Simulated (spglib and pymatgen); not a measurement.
# Ce(NiAs)2 in P4/nmm

Space group P4/nmm, origin choice 1 (No. 129); a = 4.2203 Å, b = 4.2203 Å, c = 9.2991 Å, α = 90.00°, β = 90.00°, γ = 90.00°

```csv
atom,site,symmetry,x,y,z
Ce,2c,4mm,0.5000,0.0000,0.2541
Ni,2c,4mm,0.0000,0.5000,0.1157
Ni,2b,-4m2,0.5000,0.5000,0.5000
As,2c,4mm,0.0000,0.5000,0.3708
As,2a,-4m2,0.0000,0.0000,0.0000
```

In the conventional cell, repeated periodically, the As atom at (0.0000, 0.0000, 0.0000) of the first cell is replaced by Sc; no atom relaxes.

### Question
What space group results, and how do the sites split?

### Answer
Tetragonal, point group -42m (order 8, from 16), Pearson symbol tP10. Sites in one of the equivalent settings:

Space group P-4m2 (No. 115); a = b = 4.220 Å, c = 9.299 Å, α = β = γ = 90.00°

| atom | site | symmetry | x | y | z |
|---|---|---|---|---|---|
| Ce | 2g | 2mm. | 0.5000 | 0.0000 | 0.2541 |
| Ni | 2g | 2mm. | 0.0000 | 0.5000 | 0.1157 |
| Ni | 1c | -4m2 | 0.5000 | 0.5000 | 0.5000 |
| Ni | 1d | -4m2 | 0.0000 | 0.0000 | 0.5000 |
| As | 2g | 2mm. | 0.0000 | 0.5000 | 0.3708 |
| As | 1b | -4m2 | 0.5000 | 0.5000 | 0.0000 |
| Sc | 1a | -4m2 | 0.0000 | 0.0000 | 0.0000 |

Structure: Materials Project mp-610645, relaxed with DFT. By spglib and pymatgen, symprec 0.01 Å.
